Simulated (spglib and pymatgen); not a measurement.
Space group I4/mmm (No. 139); a = b = 3.7900 Å, c = 11.3404 Å, α = β = γ = 90.00°

| atom | site | symmetry | x | y | z |
|---|---|---|---|---|---|
| Sr | 2a | 4/mmm | 0.0000 | 0.0000 | 0.0000 |
| Fe | 4d | -4m2 | 0.0000 | 0.5000 | 0.2500 |
| P | 4e | 4mm | 0.0000 | 0.0000 | 0.3442 |

**Question.** What layers does a cut along (101) meet, and what is the surface unit cell?

**Answer.** Surface mesh 3.790 Å × 6.272 Å, angle 107.6°, area 22.66 Å². The stacking repeats (up to a lateral shift) every 3.595 Å. Layers (atoms within 0.1 Å grouped), per mesh:

| layer | height (Å) | atoms | gap to next (Å) |
|---|---|---|---|
| 1 | 0.00 | P | 0.34 |
| 2 | 0.34 | Fe | 0.90 |
| 3 | 1.24 | Sr | 0.90 |
| 4 | 2.14 | Fe | 0.34 |
| 5 | 2.47 | P | 1.12 |

Coordinates from mp-3299 of the Materials Project (computed, not measured). Analysis: spglib and pymatgen, 0.01 Å.
